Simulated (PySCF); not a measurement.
C₂H₄BF.

```xyz
8

B     -0.4318    -0.6364     0.0000
H     -1.6417    -0.5931     0.0000
F      0.1356    -1.8385     0.0000
C      0.4387     0.6410     0.0000
C     -0.1343     1.8579     0.0000
H      1.5342     0.5721     0.0000
H      0.4444     2.7883     0.0000
H     -1.2249     1.9673     0.0000
```

Geometry: B3LYP-D3(BJ)/def2-SVP. The values are those of a single conformer.

These are PBE0/pcSseg-1 in PySCF values and carry that method's errors. Non-relativistic, no solvent.

Problem. Give the absolute GIAO shielding of each atom: isotropic value and principal components (ppm). (Estimate from the structure and the level; the computed values follow.)

Solution. 
| atom | σ(iso) | σ11 | σ22 | σ33 | span |
|---|---|---|---|---|---|
| B1 | 52.5 | 15.3 | 59.9 | 82.5 | 67.2 |
| H2 | 26.1 | 24.8 | 25.9 | 27.5 | 2.7 |
| F3 | 194.0 | 3.0 | 106.0 | 473.1 | 470.1 |
| C4 | 38.1 | -80.4 | 22.4 | 172.2 | 252.6 |
| C5 | 21.4 | -116.3 | 16.4 | 164.1 | 280.4 |
| H6 | 24.7 | 21.5 | 24.9 | 27.7 | 6.2 |
| H7 | 24.2 | 20.7 | 24.7 | 27.3 | 6.6 |
| H8 | 24.4 | 20.2 | 25.2 | 27.7 | 7.5 |
